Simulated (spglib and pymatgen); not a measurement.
**MoSeS: a form to analyse**

Space group P-3m1 (No. 164); a = b = 3.250 Å, c = 35.862 Å, α = β = 90.00°, γ = 120.00°

```
atom  site  symmetry       x       y       z
----  ----  --------  ------  ------  ------
Mo      2d       3m.  0.6667  0.3333  0.2813
Mo      2d       3m.  0.3333  0.6667  0.0946
Se      2d       3m.  0.6667  0.3333  0.0478
Se      2d       3m.  0.6667  0.3333  0.1414
S       2d       3m.  0.3333  0.6667  0.3240
S       2d       3m.  0.3333  0.6667  0.2386
```

Task: List the strongest reflections for Co Kα radiation (λ = 1.79026 Å).

Result: Simulated powder pattern, Co Kα, λ = 1.79026 Å (kinematic, ideal powder, no thermal factors, no anomalous dispersion; the 30 strongest lines at most, above 1 %, up to 2θ = 90°):

```tsv
2θ (°)	I/Imax (%)	hkl
2.86	100	(0001)
5.72	3.3	(0002)
14.34	5.2	(0005)
37.09	1.6	(1 0 -1 0)
44.11	3.9	(1 0 -1 8)+(0 1 -1 8)
54.05	2.2	(0 1 -1 13)+(1 0 -1 13)
66.85	1.1	(1 1 -2 0)
```

Coordinates from mp-1027492 of the Materials Project (computed, not measured). (spglib and pymatgen; tolerance 0.01 Å.)
